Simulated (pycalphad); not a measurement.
Source of the numbers: pycalphad with the COST 507 light-alloy database (1999); pressure 1 atm. No gas phase is included, though pure Zn would boil below 1027 °C. The database dates from 1999; later assessments differ in places, in temperatures and in the compounds included. Phase fractions are per mole of atoms.

### Question
Give the equilibrium state of Cu-14.22Zn (at.%) at 1027 °C.

### Answer
liquid, fraction 0.958, with 14.4 Zn at.%; fcc, fraction 0.042, with 11.2 Zn at.%.
